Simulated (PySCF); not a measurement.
Gas-phase reaction: Ge2H6 + 6 F = 2 GeH2F2 + 2 HF

Computed with PySCF and rigid-rotor harmonic-oscillator thermochemistry at 1 bar. † marks an energy on the PBE0/def2-TZVP geometry and frequencies. CCSD(T) freezes the core. Open shells (unrestricted): F (multiplicity 2, electronic degeneracy 6); the rest are closed-shell singlets. Spin-orbit splitting is ignored; it lowers the true energy and changes the entropy of F. Ge: all electrons, no relativistic terms. GeH2F2: computed as isolated molecules; such fragments, hydroxides, amides, oligomers or adducts are transient or little studied in the gas. CCSD(T) isn't extrapolated to the basis-set limit; its ΔH°(298 K) is -2082.8 kJ in def2-SVP and -2224.1 kJ in def2-TZVPP. The harmonic model lacks anharmonicity and excited electronic states, which grow with temperature; levels with a mode under 35 cm⁻¹ are left out. Internal rotation in Ge2H6 is treated as a harmonic vibration of one conformer, which makes the entropy rough.

| level | ΔE electronic, kJ | ΔH°(298 K), kJ | ΔS°(298 K), J/K | ΔG°(600 K), kJ |
|---|---|---|---|---|
| BLYP/def2-TZVP† | -2313 | -2287 | -361 | -2068 |
| CCSD(T)/def2-SVP† | -2108 | -2083 | -361 | -1863 |
| HF/def2-TZVP† | -1547 | -1521 | -361 | -1301 |
| PBE/def2-TZVP† | -2359 | -2333 | -361 | -2114 |
| PBE0/def2-QZVP† | -2250 | -2225 | -361 | -2005 |
| PBE0/def2-SVP† | -2179 | -2153 | -361 | -1933 |
| r2SCAN/def2-TZVP† | -2271 | -2246 | -361 | -2026 |
| ωB97M-V/def2-TZVP† | -2279 | -2253 | -361 | -2033 |
ΔH° is lowest at PBE/def2-TZVP† and highest at HF/def2-TZVP†. No reference value is set beside these.
